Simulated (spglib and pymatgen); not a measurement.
TbYNi₄(B₂C)₂ structure problem

TbYNi4(B2C)2: tetragonal, a = 3.5394 Å, b = 3.5394 Å, c = 10.4554 Å, α = 90.00°, β = 90.00°, γ = 90.00°.

Problem. Compute d for (2 -2 3) and (3 1 -1) and their interplanar angle.

Solution. d(2 -2 3) = 1.178 Å, d(3 1 -1) = 1.113 Å, angle between normals 67.5°; both lie in the zone [-1 11 8].

Problem. Give the spacings of the planes (132) and (331) and the angle between them.

Solution. d(132) = 1.094 Å, d(331) = 0.832 Å, angle between normals 27.3°; both lie in the zone [-3 5 -6].

Problem. Compute d for (1 2 -2) and (3 3 -2) and their interplanar angle.

Solution. d(1 2 -2) = 1.515 Å, d(3 3 -2) = 0.824 Å, angle between normals 19.6°; both lie in the zone [2 -4 -3].

Structure: Materials Project mp-1217431, relaxed with DFT. By spglib and pymatgen, symprec 0.01 Å.
